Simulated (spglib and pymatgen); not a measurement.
Rb2ErAgCl6 in Fm-3m

Space group Fm-3m (No. 225); a = b = c = 10.7341 Å, α = β = γ = 90.00°

```
atom  site  symmetry       x       y       z
----  ----  --------  ------  ------  ------
Rb      8c      -43m  0.2500  0.2500  0.2500
Er      4a      m-3m  0.0000  0.0000  0.0000
Ag      4b      m-3m  0.5000  0.5000  0.5000
Cl     24e      4m.m  0.0000  0.0000  0.2434
```

Expand the sites to the full conventional cell.

40 atoms, in fractional coordinates:

```
atom       x       y       z
----  ------  ------  ------
Rb    0.2500  0.2500  0.2500
Rb    0.2500  0.2500  0.7500
Rb    0.2500  0.7500  0.2500
Rb    0.2500  0.7500  0.7500
Rb    0.7500  0.2500  0.2500
Rb    0.7500  0.2500  0.7500
Rb    0.7500  0.7500  0.2500
Rb    0.7500  0.7500  0.7500
Er    0.0000  0.0000  0.0000
Er    0.0000  0.5000  0.5000
Er    0.5000  0.0000  0.5000
Er    0.5000  0.5000  0.0000
Ag    0.0000  0.0000  0.5000
Ag    0.0000  0.5000  0.0000
Ag    0.5000  0.0000  0.0000
Ag    0.5000  0.5000  0.5000
Cl    0.0000  0.0000  0.2434
Cl    0.0000  0.0000  0.7566
Cl    0.0000  0.2434  0.0000
Cl    0.0000  0.2566  0.5000
Cl    0.0000  0.5000  0.2566
Cl    0.0000  0.5000  0.7434
Cl    0.0000  0.7434  0.5000
Cl    0.0000  0.7566  0.0000
Cl    0.2434  0.0000  0.0000
Cl    0.2434  0.5000  0.5000
Cl    0.2566  0.0000  0.5000
Cl    0.2566  0.5000  0.0000
Cl    0.5000  0.0000  0.2566
Cl    0.5000  0.0000  0.7434
Cl    0.5000  0.2434  0.5000
Cl    0.5000  0.2566  0.0000
Cl    0.5000  0.5000  0.2434
Cl    0.5000  0.5000  0.7566
Cl    0.5000  0.7434  0.0000
Cl    0.5000  0.7566  0.5000
Cl    0.7434  0.0000  0.5000
Cl    0.7434  0.5000  0.0000
Cl    0.7566  0.0000  0.0000
Cl    0.7566  0.5000  0.5000
```

The structure is the DFT-relaxed one (GGA, GGA+U or r2SCAN) of Materials Project entry mp-1111636. By spglib and pymatgen, symprec 0.01 Å.
